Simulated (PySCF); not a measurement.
C₄H₇BO, SMILES C1B(O)CC=1C.

The structure is a stationary point at PBE0-D3(BJ)/def2-SVP. The structure was generated by enumeration, and PubChem lists no compound with its InChIKey, so it may never have been made. Other conformers were not sampled.

All values below come from PySCF with PBE0-D3(BJ)/def2-SVP.

No scaling factor is applied to the harmonic values.

```tsv
mode	ν (cm⁻¹)	IR (km/mol)	moving atoms (share of kinetic energy)
1	56	1.1	C 51 %, O 25 %, H 20 %
2	171	1.4	H 94 %
3	273	3.0	C 47 %, H 28 %, O 21 %
4	415	6.3	C 52 %, H 43 %
5	420	11.0	C 44 %, H 34 %, O 11 %, B 11 %
6	454	7.7	H 55 %, B 40 %
7	525	1.2	C 41 %, O 37 %, B 12 %, H 11 %
8	612	105.5	H 83 %, O 11 %
9	726	0.3	C 47 %, H 40 %, O 8 %
10	831	38.1	H 57 %, C 28 %, B 14 %
11	913	47.7	H 56 %, B 20 %, C 16 %
12	924	0.2	H 68 %, C 18 %, B 14 %
13	934	0.1	C 64 %, H 34 %
14	981	5.0	C 50 %, H 49 %
15	994	14.2	H 77 %, C 22 %
16	1098	11.8	H 59 %, C 33 %
17	1111	0.9	H 65 %, C 35 %
18	1124	115.3	H 64 %, C 15 %, B 13 %
19	1182	26.2	C 46 %, H 32 %, B 19 %
20	1308	32.1	C 50 %, H 41 %, B 9 %
21	1382	10.8	H 61 %, C 38 %
22	1415	34.5	H 80 %, C 13 %
23	1439	25.4	H 93 %
24	1440	11.9	H 96 %
25	1506	515.0	B 66 %, O 17 %, C 9 %, H 8 %
26	1660	50.0	C 93 %
27	3043	11.3	H 97 %
28	3056	23.9	H 95 %
29	3109	14.1	H 90 %, C 10 %
30	3123	4.9	H 91 %, C 9 %
31	3165	11.3	H 90 %, C 10 %
32	3211	7.9	H 91 %, C 9 %
33	3901	93.1	H 94 %
```
